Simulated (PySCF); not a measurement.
A structure optimised at PBE0-D3(BJ)/def2-SVP, used in a PySCF frequency run:

```xyz
10

Al     0.8297     0.5975    -0.0521
As    -1.1329    -0.8171     0.1457
H     -0.2588    -2.0662     0.1100
H     -1.3225    -0.8122    -1.3697
C      0.9614     2.0993    -1.2951
H      1.1848     1.7325    -2.3119
H      1.7491     2.8199    -1.0228
H      0.0061     2.6457    -1.3609
O      2.0716     0.2018     1.0535
H      2.9009     0.6688     1.1676
```
Charge 0, spin multiplicity 1.

**Question.** Write its SMILES and formula.

**Answer.** [CH3][Al]([OH])[AsH2], CH6AlAsO

**Question.** What are its rotational constants (standard atomic weights)?

**Answer.** 5.4697, 1.6517, 1.2930 GHz
